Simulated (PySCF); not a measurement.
Gas-phase reaction: C2H2 (acetylene) + C4H10 (n-butane) = 2 C3H6 (propylene)

Energies from PySCF (xtb for GFN2), thermal terms from the rigid-rotor harmonic-oscillator model, ideal gas at 1 bar. The comparison is the NASA 1993 polynomial table, which mixes measured and estimated data. S°(298 K) at PBE0/def2-TZVP differs from the NASA 1993 table for C4H10 (n-butane) (-9 J/mol/K); whether the harmonic model or the table's entry is off was not settled. † marks an energy on the PBE0/def2-TZVP geometry and frequencies; other levels use their own. MP2 freezes the core. 6-31G* has spherical d functions here. All species are closed-shell singlets. MP2 isn't extrapolated to the basis-set limit; its ΔH°(298 K) is -48.4 kJ in def2-SVP and -50.3 kJ in def2-TZVPP. The harmonic model lacks anharmonicity and excited electronic states, which grow with temperature; levels with a mode under 35 cm⁻¹ are left out. Internal rotation in C4H10 (n-butane), C3H6 (propylene) is treated as a harmonic vibration of one conformer, which makes the entropy rough.

| level | ΔH°(298 K), kJ | minus table | ΔG°(2500 K), kJ |
|---|---|---|---|
| table | -63.0 | - | -88.2 |
| BLYP/def2-TZVP† | -82.8 | -19.8 | -134.3 |
| GFN2-xTB | -36.7 | 26.3 | -96.3 |
| HF/6-31G* | -70.4 | -7.4 | -129.9 |
| M06-2X/def2-TZVP† | -63.4 | -0.4 | -114.9 |
| MP2/def2-SVP† | -48.4 | 14.6 | -99.9 |
| PBE/def2-SVP | -84.6 | -21.6 | -141.8 |
| PBE0/def2-SVP† | -80.4 | -17.4 | -131.9 |
| LDA/def2-TZVP† | -81.0 | -18.0 | -132.5 |
| ωB97X-V/def2-TZVP† | -67.3 | -4.3 | -118.8 |
